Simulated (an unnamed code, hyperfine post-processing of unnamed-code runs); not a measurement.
# Reading the 31P spectrum of GdPH5CO7

Calculated values: DFT, PBEsol+U, plane-wave PAW, default files (PAW set soft_2), collinear spin, scalar-relativistic (unnamed code), contact and point-dipole shifts scaled to 298 K with Θ = 0 K (a pure Curie law); spin-only moments, above the ordering temperature.

```cif
data_structure
_symmetry_space_group_name_H-M 'P 1'
_symmetry_Int_Tables_number 1
_cell_length_a 6.5434
_cell_length_b 6.9311
_cell_length_c 7.7465
_cell_angle_alpha 111.487
_cell_angle_beta 95.645
_cell_angle_gamma 90.833
_cell_volume 324.84
loop_
_atom_site_label
_atom_site_type_symbol
_atom_site_fract_x
_atom_site_fract_y
_atom_site_fract_z
_atom_site_occupancy
Gd1 Gd 0.87303 0.77871 0.06539 1
Gd2 Gd 0.12697 0.22129 0.93461 1
P3 P 0.32878 0.74665 0.98048 1
P4 P 0.67122 0.25335 0.01952 1
O5 O 0.57125 0.78319 0.51730 1
O6 O 0.42875 0.21681 0.48270 1
O7 O 0.79072 0.62344 0.74031 1
O8 O 0.20928 0.37656 0.25969 1
O9 O 0.82520 0.07075 0.35121 1
O10 O 0.17480 0.92925 0.64879 1
O11 O 0.06487 0.76037 0.34512 1
O12 O 0.93513 0.23963 0.65488 1
O13 O 0.17781 0.56932 0.97160 1
O14 O 0.82219 0.43068 0.02840 1
O15 O 0.52750 0.77037 0.10871 1
O16 O 0.47250 0.22963 0.89129 1
O17 O 0.19859 0.94136 0.03494 1
O18 O 0.80141 0.05864 0.96506 1
C19 C 0.93113 0.08911 0.50108 1
C20 C 0.06887 0.91089 0.49892 1
H21 H 0.44678 0.84237 0.57371 1
H22 H 0.55322 0.15763 0.42629 1
H23 H 0.53990 0.75595 0.38362 1
H24 H 0.46010 0.24405 0.61638 1
H25 H 0.82677 0.47621 0.68240 1
H26 H 0.17323 0.52379 0.31760 1
H27 H 0.71315 0.66959 0.64553 1
H28 H 0.28685 0.33041 0.35447 1
H29 H 0.38200 0.70607 0.79860 1
H30 H 0.61800 0.29393 0.20140 1
```

31P MAS at 2.35 T (40.5 MHz), 30 kHz, 298 K; contact and dipolar shift alone, no orbital or quadrupolar part; lines under 1.5 % of the strongest are left out. NMR lines, with heights relative to the strongest:

```tsv
position (ppm)	intensity
-3855.1	4.8
-3115.1	16
-2375.1	38
-1635.1	67
-895.1	55
-155.1	71
584.9	100
1324.9	87
2064.9	75
2804.8	64
3544.8	34
4284.8	12
5024.8	3.3
```

Q: Find the isotropic shifts among the lines and assign them to the P sites.

Sidebands are spaced by 740 ppm (the spinning rate over the resonance of 40.5 MHz). An isotropic line need not be the tallest: it is the area-weighted centre of its own family of sidebands, and the one that stays put when the rate is changed. Isotropic shifts: 585 ppm for atom 3 and the 1 atom equivalent to it (4 Gd through links of 98° (2), 133 to 138° (2) and 148° (1)), reduced anisotropy -3786 ppm.

Wall times in the study that this comes from, which may hold more runs than are used here (unnamed code, GdPH5CO7, 30 atoms), all on 4 threads of Intel Xeon Platinum 8488C (Sapphire Rapids), shared host:

| run | level | k-mesh | cutoff | runs | wall time |
| --- | --- | --- | --- | --- | --- |
| relaxation of atoms and fields at the nuclei | PBEsol+U, spin-polarised | 4×4×3 | 420 eV | 1 | 4.3 min |
| SCF and fields at the nuclei | PBEsol+U, spin-polarised | 4×4×4 | 420 eV | 3 | 63 to 78 s each |
| SCF and fields at the nuclei | r2SCAN+U, spin-polarised | 4×4×4 | 500 eV | 1 | 2.6 min |
| SCF and fields at the nuclei (altered settings) | PBEsol+U, spin-polarised | 4×4×4 | 420 eV | 1 | 79 s |

[Logs are printed without paths, hosts, clocks, repeated set-up lines and the standing remarks that a program may print on its own settings, such as how far it seeks lower states.]

[Hosts, paths, dates, database ids (printed as entryN), source tags and the programs' standing remarks are cut or masked in the printed files.]
